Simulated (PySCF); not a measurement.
Gas-phase reaction: 3 SiH₂F ⇌ SiHF + Si₂H₅ + F₂

Method: PySCF energies plus ideal-gas RRHO corrections (1 bar). † marks an energy on the PBE0/def2-TZVP geometry and frequencies; other levels use their own. Open shells (unrestricted): SiH₂F (multiplicity 2), Si₂H₅ (multiplicity 2); the rest are closed-shell singlets. SiH₂F, SiHF, Si₂H₅: computed as isolated molecules; such fragments, hydroxides, amides, oligomers or adducts are transient or little studied in the gas.

PBE0/def2-TZVP gives ΔH°(298 K) = 617 kJ.

Q: What do ωB97X-V/def2-TZVP†, PBE0/def2-SVP†, r2SCAN/def2-TZVP† give?

A: ωB97X-V/def2-TZVP†: 606 kJ; PBE0/def2-SVP†: 568 kJ; r2SCAN/def2-TZVP†: 643 kJ. For scale, ΔH°(298 K) is 617 kJ at this level, 596 kJ at ωB97M-V/def2-TZVP†, and runs from 536 to 764 kJ over the 20 levels computed († marks an energy on the PBE0/def2-TZVP geometry).
